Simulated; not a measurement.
## By hand: formation energy of GdReN3 (R-3c) from the elements

This concerns the formation energy of GdReN3 (R-3c) from the elements. Reaction: Gd (hcp) + Re (hcp) + 3/2 N2 (gas) → GdReN3 (R-3c). A negative value means that the right-hand side lies lower. The value is per atom of the solid.

GdReN3 (R-3c), 10 atoms in the cell; this is a structure built by hand that this text hasn't matched to a measured one; metallic (partly filled levels) with PBE; spin state with PBE: parallel moments, net moment 13.9 μB a cell. Conventional cell: a = 5.546 Å, b = 5.546 Å, c = 13.338 Å, α = 90.00°, β = 90.00°, γ = 120.00°.

Gd (hcp, P6₃/mmc), 2 atoms in the cell; spin state with PBE: parallel moments, net moment 15.2 μB a cell.

The program with PAW potentials; structures come from PBE relaxations, nuclei static, no net charge. The program runs with its default PAW set. A dispersion term (D3(BJ), or D4 for r2SCAN) was computed beside these levels and is taken off wherever the name lacks it. Space groups of crystals are read within 0.01 Å. Spin-orbit coupling is left out. The d electrons get no Hubbard U. Runs with 4f elements can settle in higher electronic states, so these values are less sure. Spin states are those reached from the starting moments, not proven ground states. Where moments are parallel, another order may lie lower.

Total energies of the cells in eV, at zero smearing width. They compare only within one column; the weights balance every element.

```csv
cell,atoms,weight,PBE
GdReN3 (R-3c),10,+1,-42711.42775
Gd (hcp),2,−1,-18664.43208
Re (hcp),2,−1,-21736.15291
N2 (gas),2,−3,-768.02626
```

PBE: (-42711.42775) − (-18664.43208) − (-21736.15291) − 3 × (-768.02626) = -6.764 eV; dividing by 10 atoms gives -0.68 eV/atom.

What follows from the PBE value: A formula unit of GdReN3 has 5 atoms, so it forms with -0.6764 × 5 = -3.382 eV, or -326.3 kJ/mol at 96.485 kJ/mol per eV.
